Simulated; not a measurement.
# Ir(100) / 3 layers Fe(100) / Ir(100): resistance against film thickness, part 2 of 3

Aim: what a thin film of another metal adds to the resistance, first Ir(100) / 3 layers Fe(100) / Ir(100).

unnamed code; plane-wave DFT, PBE, PAW files, collinear spin; ballistic transport by layer matching (Landauer), zero bias; PAW set soft_1 (the session's first sound run).

So far. Step 2 (With 3 layers): The lead's potential steps by 4.2 meV from period to period, small in itself. The program estimates the junction's conductance to 4 % from the k-mesh, 0 % from the leads' distance from neutral and 2 % from their steps.

## (3) With 5 layers, k-mesh 14×14×1, film layers 5

The stack now holds 5 film layers; the k-mesh follows the cell, and the energies span -0.27 to 0.27 eV.

System of this step: Ir(100) / 5 layers Fe(100) / Ir(100). The cell holds 14 atoms: 9 Ir and 5 Fe. Cell: a = 2.715 Å, b = 2.715 Å, c = 25.266 Å, α = 90.0°, β = 90.0°, γ = 90.0°. It derives from Ir and Fe. Regions: lead, 9 atoms (9 Ir); films, 5 atoms (5 Fe). The structure is stacked along c, and the current runs across the ab planes.

Input file input.yaml:

```yaml
crystal:
  lattice:
    - [2.7148657757, 0.0, 0.0]
    - [0.0, 2.7148657757, 0.0]
    - [0.0, 0.0, 25.2664232572]
  atoms:
    - { symbol: Ir, position: [0.0, 0.0, 0.0379891523] }
    - { symbol: Ir, position: [0.5, 0.5, 0.1139674568] }
    - { symbol: Ir, position: [0.0, 0.0, 0.1899457613] }
    - { symbol: Ir, position: [0.5, 0.5, 0.2659240658] }
    - { symbol: Fe, position: [0.0, 0.0, 0.335532744], spin: 3.0 }
    - { symbol: Fe, position: [0.5, 0.5, 0.3987717959], spin: 3.0 }
    - { symbol: Fe, position: [0.0, 0.0, 0.4620108477], spin: 3.0 }
    - { symbol: Fe, position: [0.5, 0.5, 0.5252498996], spin: 3.0 }
    - { symbol: Fe, position: [0.0, 0.0, 0.5884889515], spin: 3.0 }
    - { symbol: Ir, position: [0.5, 0.5, 0.6580976297] }
    - { symbol: Ir, position: [0.0, 0.0, 0.7340759342] }
    - { symbol: Ir, position: [0.5, 0.5, 0.8100542387] }
    - { symbol: Ir, position: [0.0, 0.0, 0.8860325432] }
    - { symbol: Ir, position: [0.5, 0.5, 0.9620108477] }
magnetization:
  spin_polarized: true
kpoints:
  mp_grid: { grid: [14, 14, 1] }
hamiltonian:
  xc: pbe
  pseudopotentials: { kind: paw, paw: { folder: soft_1 } }
scf:
  occupations: { method: fermi_dirac, width: 0.1 }
output:
  transmission:
    leads: [[0, 1]]
    kmesh: [26, 26]
    e_range: [-0.27, 0.27]
    de: 0.036
  write_potential: true
  write_density: true
  volumetric_format: npy
```

Started as:

```bash
$ dft run input.yaml --threads 4 --pin off --max-ram 8192MiB --backend cpu --events-out ev --progress --plain --runs-dir out
```

Numbers of over 12 decimals in the logs are rounded to 6 here.

What it wrote:

```text
[...]
Crystal: 14 atoms, lattice volume = 186.226 Å³
Basis set: ecut = 420 eV, 3713 PW (Γ)
Bands: 149, of which v1, the nominal top of the filled ones, is band 117 counted from 1 (116 counted from 0)
Symmetry: 16 space group operations
[...]
k-points: 36 of 196
[...]
Starting moments: Σ|m| = 15 μB on 5 of 14 sites
[...]
points     : 105, standing for a mesh of 26 x 26
[...]
filled         : 21.4 meV under the level at which it is neutral
    channels       : 1.917160e0 up, 1.917160e0 down
[...]
slowest decay  : 0.0197 /Å at (0.4615, 0.2692)
  junction   : crystal 0 to crystal 0, -0.70 to 22.65 Å
    transmission   : 7.147682e-1 up, 4.756149e-1 down
[...]
resistance     : 1.0585e-3 Ω µm² beyond half of each lead's own
[key lines of the parts left out:]
SCF converged after 20 iterations
Magnetization: 12.0447 μB (122.5223 up, 110.4777 down)
Free energy (F): -129833.920492 eV
Fermi energy:    23.224240 eV
```

It took 3 min on 4 threads of Arm Neoverse V2, shared host; peak memory 1.8 GiB; 11 min of CPU time.

This step gave:

```
free energy                                                                : -129833.9205 eV
energy at zero smearing                                                    : -129833.7010 eV
Fermi energy                                                               : 23.22 eV
magnetization                                                              : 12.04 μB
absolute magnetization                                                     : 13.06 μB
step of the lead's potential                                               : 4.3 meV
conductance of the junction                                                : 6.30e14 S/m²
junction conductance per cell                                              : 0.5994 G₀
estimated errors of the junction's conductance                             : 0.1, 0, 5.1, 2.8, 0.5 % (energy step, band edges, k-mesh, leads' steps, distance from neutral)
area resistance that the stack adds (contact term taken off, spin by spin) : 1.058 fΩ m²
```

Per spin. Transmission, zone mean against energy, zero at the Fermi level:

```csv
energy (eV),T up,T down
-0.270,0.985,0.400
-0.234,0.887,0.405
-0.198,0.804,0.432
-0.162,0.756,0.446
-0.126,0.738,0.460
-0.090,0.734,0.487
-0.054,0.714,0.495
-0.018,0.720,0.486
0.018,0.715,0.476
0.054,0.715,0.480
0.090,0.697,0.451
0.126,0.711,0.435
0.162,0.728,0.411
0.198,0.715,0.420
0.234,0.721,0.424
0.270,0.738,0.423
```

The conductance of the junction is 6.3e14 S/m², 18 % under the 7.7e14 S/m² of the last finished run.

## (4) With 6 layers, k-mesh 14×14×1, film layers 6

The stack now holds 6 film layers; the k-mesh follows the cell, and the energies span -0.27 to 0.27 eV.

System of this step: Ir(100) / 6 layers Fe(100) / Ir(100). The cell holds 14 atoms: 8 Ir and 6 Fe. Its edges and angles: a = 2.715 Å, b = 2.715 Å, c = 24.945 Å, α = 90.0°, β = 90.0°, γ = 90.0°. It derives from Ir and Fe. Regions: lead, 8 atoms (8 Ir); films, 6 atoms (6 Fe). The structure is stacked along c, and the current runs across the ab planes.

input.yaml, the sections that differ from step 3:

```yaml
crystal:
  lattice:
    - [2.7148657757, 0.0, 0.0]
    - [0.0, 2.7148657757, 0.0]
    - [0.0, 0.0, 24.9445479087]
  atoms:
    - { symbol: Ir, position: [0.0, 0.0, 0.0384793504] }
    - { symbol: Ir, position: [0.5, 0.5, 0.1154380513] }
    - { symbol: Ir, position: [0.0, 0.0, 0.1923967521] }
    - { symbol: Ir, position: [0.5, 0.5, 0.2693554529] }
    - { symbol: Fe, position: [0.0, 0.0, 0.3398623361], spin: 3.0 }
    - { symbol: Fe, position: [0.5, 0.5, 0.4039174017], spin: 3.0 }
    - { symbol: Fe, position: [0.0, 0.0, 0.4679724672], spin: 3.0 }
    - { symbol: Fe, position: [0.5, 0.5, 0.5320275328], spin: 3.0 }
    - { symbol: Fe, position: [0.0, 0.0, 0.5960825983], spin: 3.0 }
    - { symbol: Fe, position: [0.5, 0.5, 0.6601376639], spin: 3.0 }
    - { symbol: Ir, position: [0.0, 0.0, 0.7306445471] }
    - { symbol: Ir, position: [0.5, 0.5, 0.8076032479] }
    - { symbol: Ir, position: [0.0, 0.0, 0.8845619487] }
    - { symbol: Ir, position: [0.5, 0.5, 0.9615206496] }
# magnetization, kpoints, hamiltonian, scf, output: as in step 3
```

What it wrote:

```text
[...]
Crystal: 14 atoms, lattice volume = 183.854 Å³
Basis set: ecut = 420 eV, 3671 PW (Γ)
Bands: 150, of which v1, the nominal top of the filled ones, is band 116 counted from 1 (115 counted from 0)
Symmetry: 16 space group operations
[...]
k-points: 36 of 196
[...]
Starting moments: Σ|m| = 18 μB on 6 of 14 sites
[...]
points     : 105, standing for a mesh of 26 x 26
[...]
filled         : 22.3 meV under the level at which it is neutral
    channels       : 1.917160e0 up, 1.917160e0 down
[...]
slowest decay  : 0.0200 /Å at (0.4615, 0.2692)
  junction   : crystal 0 to crystal 0, 0.70 to 23.72 Å
    transmission   : 7.309735e-1 up, 4.571927e-1 down
[...]
resistance     : 1.0491e-3 Ω µm² beyond half of each lead's own
[key lines of the parts left out:]
SCF converged after 20 iterations
Magnetization: 14.2933 μB (123.1466 up, 108.8534 down)
Free energy (F): -122377.520771 eV
Fermi energy:    22.671432 eV
```

Elapsed: 3 min, on 4 threads; peak memory 1.8 GiB; 11 min of CPU time.

This step gave:

```yaml
free_energy: -122377.5208 eV
energy_at_zero_smearing: -122377.2981 eV
fermi_energy: 22.67 eV
magnetization: 14.29 μB
absolute_magnetization: 15.41 μB
step_of_the_lead_s_potential: 4.2 meV
conductance_of_the_junction: 6.29e14 S/m²
junction_conductance_per_cell: 0.5986 G₀
estimated_errors_of_the_junction_s_conductance: 0.2, 0, 4.9, 3.2, 0.5 % (energy step, band edges, k-mesh, leads' steps, distance from neutral)
area_resistance_that_the_stack_adds_contact_term_taken_off_spin_by_spin: 1.049 fΩ m²
```

Per spin. Transmission, zone mean against energy, zero at the Fermi level:

```
energy (eV)   T up  T down
     -0.270   1.07   0.363
     -0.234   1.03   0.348
     -0.198  0.954   0.378
     -0.162  0.859   0.386
     -0.126  0.782   0.416
     -0.090  0.739   0.445
     -0.054  0.735   0.467
     -0.018  0.747   0.463
      0.018  0.731   0.457
      0.054  0.727   0.451
      0.090  0.729   0.443
      0.126  0.717   0.441
      0.162  0.750   0.451
      0.198  0.720   0.436
      0.234  0.726   0.440
      0.270  0.750   0.417
```

The conductance of the junction is 6.3e14 S/m², 0.13 % under the 6.3e14 S/m² of the last finished run, within the error estimates, leads' steps apart, of 5.1 and 4.9 %.

## (5) With 8 layers, k-mesh 14×14×1, film layers 8

The stack now holds 8 film layers; the k-mesh follows the cell, and the energies span -0.27 to 0.27 eV.

System of this step: Ir(100) / 8 layers Fe(100) / Ir(100). The cell holds 16 atoms: 8 Ir and 8 Fe. Its edges and angles: a = 2.715 Å, b = 2.715 Å, c = 28.140 Å, α = 90.0°, β = 90.0°, γ = 90.0°. It derives from Ir and Fe. Regions: lead, 8 atoms (8 Ir); films, 8 atoms (8 Fe). The structure is stacked along c, and the current runs across the ab planes.

input.yaml, the sections that differ from step 4:

```yaml
crystal:
  lattice:
    - [2.7148657757, 0.0, 0.0]
    - [0.0, 2.7148657757, 0.0]
    - [0.0, 0.0, 28.1401972116]
  atoms:
    - { symbol: Ir, position: [0.0, 0.0, 0.0341095691] }
    - { symbol: Ir, position: [0.5, 0.5, 0.1023287072] }
    - { symbol: Ir, position: [0.0, 0.0, 0.1705478453] }
    - { symbol: Ir, position: [0.5, 0.5, 0.2387669834] }
    - { symbol: Fe, position: [0.0, 0.0, 0.3012669834], spin: 3.0 }
    - { symbol: Fe, position: [0.5, 0.5, 0.3580478453], spin: 3.0 }
    - { symbol: Fe, position: [0.0, 0.0, 0.4148287072], spin: 3.0 }
    - { symbol: Fe, position: [0.5, 0.5, 0.4716095691], spin: 3.0 }
    - { symbol: Fe, position: [0.0, 0.0, 0.5283904309], spin: 3.0 }
    - { symbol: Fe, position: [0.5, 0.5, 0.5851712928], spin: 3.0 }
    - { symbol: Fe, position: [0.0, 0.0, 0.6419521547], spin: 3.0 }
    - { symbol: Fe, position: [0.5, 0.5, 0.6987330166], spin: 3.0 }
    - { symbol: Ir, position: [0.0, 0.0, 0.7612330166] }
    - { symbol: Ir, position: [0.5, 0.5, 0.8294521547] }
    - { symbol: Ir, position: [0.0, 0.0, 0.8976712928] }
    - { symbol: Ir, position: [0.5, 0.5, 0.9658904309] }
# magnetization, kpoints, hamiltonian, scf, output: as in step 4
```

What it wrote:

```text
[...]
Crystal: 16 atoms, lattice volume = 207.407 Å³
Basis set: ecut = 420 eV, 4115 PW (Γ)
Bands: 173, of which v1, the nominal top of the filled ones, is band 132 counted from 1 (131 counted from 0)
Symmetry: 16 space group operations
[...]
k-points: 36 of 196
[...]
Starting moments: Σ|m| = 24 μB on 8 of 16 sites
[...]
points     : 105, standing for a mesh of 26 x 26
[...]
filled         : 23.3 meV under the level at which it is neutral
    channels       : 1.917160e0 up, 1.917160e0 down
[...]
slowest decay  : 0.0203 /Å at (0.4615, 0.2692)
  junction   : crystal 0 to crystal 0, 0.70 to 26.92 Å
    transmission   : 7.453510e-1 up, 3.531177e-1 down
[...]
resistance     : 1.0892e-3 Ω µm² beyond half of each lead's own
[key lines of the parts left out:]
SCF converged after 20 iterations
Magnetization: 18.9646 μB (141.4823 up, 122.5177 down)
Free energy (F): -131338.390729 eV
Fermi energy:    22.104361 eV
```

Run time: 3.5 min. Hardware: 4 threads; peak memory 2.2 GiB.

This step gave:

* free energy: -131338.3907 eV
* energy at zero smearing: -131338.1292 eV
* Fermi energy: 22.10 eV
* magnetization: 18.96 μB
* absolute magnetization: 20.27 μB
* step of the lead's potential: 4.3 meV
* estimated errors of the lead's conductance: 0, 5.7, 1.1 % (band edges, k-mesh, distance from neutral)
* lead conductance per cell: 1.898 G₀
* conductance of the junction: 5.95e14 S/m²
* junction conductance per cell: 0.5657 G₀
* estimated errors of the junction's conductance: 0.1, 0, 5.4, 3.8, 2.6 % (energy step, band edges, k-mesh, leads' steps, distance from neutral)
* area resistance that the stack adds (contact term taken off, spin by spin): 1.089 fΩ m²

Per spin. The transmission, zone mean by energy, zero at the Fermi level:

| energy (eV) | T up | T down |
| --- | --- | --- |
| -0.270 | 0.901 | 0.376 |
| -0.234 | 0.836 | 0.362 |
| -0.198 | 0.786 | 0.358 |
| -0.162 | 0.754 | 0.352 |
| -0.126 | 0.773 | 0.334 |
| -0.090 | 0.875 | 0.366 |
| -0.054 | 0.848 | 0.358 |
| -0.018 | 0.798 | 0.371 |
| 0.018 | 0.745 | 0.353 |
| 0.054 | 0.710 | 0.335 |
| 0.090 | 0.718 | 0.341 |
| 0.126 | 0.718 | 0.345 |
| 0.162 | 0.684 | 0.339 |
| 0.198 | 0.708 | 0.318 |
| 0.234 | 0.701 | 0.310 |
| 0.270 | 0.696 | 0.315 |

The conductance of the junction is 5.9e14 S/m², 5.5 % under the 6.3e14 S/m² of the last finished run, no more than the error estimates, leads' steps apart, of 4.9 and 5.4 % together.

## (6) With 10 layers, k-mesh 14×14×1, film layers 10

The stack now holds 10 film layers; the k-mesh follows the cell, and the energies span -0.27 to 0.27 eV.

System of this step: Ir(100) / 10 layers Fe(100) / Ir(100). The cell holds 18 atoms: 8 Ir and 10 Fe. Its edges and angles: a = 2.715 Å, b = 2.715 Å, c = 31.336 Å, α = 90.0°, β = 90.0°, γ = 90.0°. It derives from Ir and Fe. Regions: lead, 8 atoms (8 Ir); films, 10 atoms (10 Fe). The structure is stacked along c, and the current runs across the ab planes.

input.yaml, the sections that differ from step 5:

```yaml
crystal:
  lattice:
    - [2.7148657757, 0.0, 0.0]
    - [0.0, 2.7148657757, 0.0]
    - [0.0, 0.0, 31.3358465145]
  atoms:
    - { symbol: Ir, position: [0.0, 0.0, 0.0306310538] }
    - { symbol: Ir, position: [0.5, 0.5, 0.0918931614] }
    - { symbol: Ir, position: [0.0, 0.0, 0.1531552689] }
    - { symbol: Ir, position: [0.5, 0.5, 0.2144173765] }
    - { symbol: Fe, position: [0.0, 0.0, 0.2705435873], spin: 3.0 }
    - { symbol: Fe, position: [0.5, 0.5, 0.3215339012], spin: 3.0 }
    - { symbol: Fe, position: [0.0, 0.0, 0.3725242151], spin: 3.0 }
    - { symbol: Fe, position: [0.5, 0.5, 0.4235145291], spin: 3.0 }
    - { symbol: Fe, position: [0.0, 0.0, 0.474504843], spin: 3.0 }
    - { symbol: Fe, position: [0.5, 0.5, 0.525495157], spin: 3.0 }
    - { symbol: Fe, position: [0.0, 0.0, 0.5764854709], spin: 3.0 }
    - { symbol: Fe, position: [0.5, 0.5, 0.6274757849], spin: 3.0 }
    - { symbol: Fe, position: [0.0, 0.0, 0.6784660988], spin: 3.0 }
    - { symbol: Fe, position: [0.5, 0.5, 0.7294564127], spin: 3.0 }
    - { symbol: Ir, position: [0.0, 0.0, 0.7855826235] }
    - { symbol: Ir, position: [0.5, 0.5, 0.8468447311] }
    - { symbol: Ir, position: [0.0, 0.0, 0.9081068386] }
    - { symbol: Ir, position: [0.5, 0.5, 0.9693689462] }
# magnetization, kpoints, hamiltonian, scf, output: as in step 5
```

What it wrote:

```text
[...]
Crystal: 18 atoms, lattice volume = 230.961 Å³
Basis set: ecut = 420 eV, 4581 PW (Γ)
Bands: 196, of which v1, the nominal top of the filled ones, is band 148 counted from 1 (147 counted from 0)
Symmetry: 16 space group operations
[...]
k-points: 36 of 196
[...]
Starting moments: Σ|m| = 30 μB on 10 of 18 sites
[...]
points     : 105, standing for a mesh of 26 x 26
[...]
filled         : 21.4 meV under the level at which it is neutral
    channels       : 1.917160e0 up, 1.917160e0 down
[...]
slowest decay  : 0.0200 /Å at (0.4615, 0.2692)
  junction   : crystal 0 to crystal 0, 0.70 to 30.11 Å
    transmission   : 7.881267e-1 up, 3.110015e-1 down
[...]
resistance     : 1.1136e-3 Ω µm² beyond half of each lead's own
[key lines of the parts left out:]
SCF converged after 19 iterations
Magnetization: 23.5940 μB (159.7970 up, 136.2030 down)
Free energy (F): -140299.275075 eV
Fermi energy:    21.652994 eV
```

Run time: 4.7 min. Hardware: 4 threads; peak memory 2.7 GiB; 17 min of CPU time.

Numbers from this step:

```
free energy                                                                : -140299.2751 eV
energy at zero smearing                                                    : -140298.9792 eV
Fermi energy                                                               : 21.65 eV
magnetization                                                              : 23.59 μB
absolute magnetization                                                     : 25.11 μB
step of the lead's potential                                               : 3.4 meV
estimated errors of the lead's conductance                                 : 0, 5.8, 1 % (band edges, k-mesh, distance from neutral)
lead conductance per cell                                                  : 1.899 G₀
conductance of the junction                                                : 5.78e14 S/m²
junction conductance per cell                                              : 0.5500 G₀
estimated errors of the junction's conductance                             : 0.3, 0, 5.2, 4.7, 1.4 % (energy step, band edges, k-mesh, leads' steps, distance from neutral)
area resistance that the stack adds (contact term taken off, spin by spin) : 1.114 fΩ m²
```

Per spin. Transmission, zone mean against energy, zero at the Fermi level:

```
energy (eV)   T up  T down
     -0.270   1.03   0.395
     -0.234  0.959   0.427
     -0.198  0.833   0.369
     -0.162  0.772   0.326
     -0.126  0.730   0.311
     -0.090  0.738   0.339
     -0.054  0.730   0.346
     -0.018  0.841   0.328
      0.018  0.788   0.311
      0.054  0.723   0.305
      0.090  0.708   0.300
      0.126  0.696   0.292
      0.162  0.681   0.306
      0.198  0.682   0.289
      0.234  0.662   0.297
      0.270  0.679   0.289
```

The conductance of the junction is 5.8e14 S/m², 2.8 % under the 5.9e14 S/m² of the last finished run, within the error estimates, leads' steps apart, of 5.4 and 5.2 %.

## (7) All levels side by side

Times are for 4 threads of Arm Neoverse V2, shared host. Results by setting:

```
no.  film layers  area resistance that the stack adds (contact term taken off, spin by spin) (fΩ m²)  conductance of the junction (S/m²)     time  memory (GiB)
  1            3                                                                              0.7976                             7.68e14  5.5 min           2.1
  2            5                                                                               1.058                             6.30e14    3 min           1.8
  3            6                                                                               1.049                             6.29e14    3 min           1.8
  4            8                                                                               1.089                             5.95e14  3.5 min           2.2
  5           10                                                                               1.114                             5.78e14  4.7 min           2.7
```

[end of part 2 of 3]

[Logs are printed without paths, hosts, clocks, repeated set-up lines and the standing remarks that a program may print on its own settings, such as how far it seeks lower states.]

[Hosts, paths, dates, database ids (printed as entryN), source tags and the programs' standing remarks are cut or masked in the printed files.]
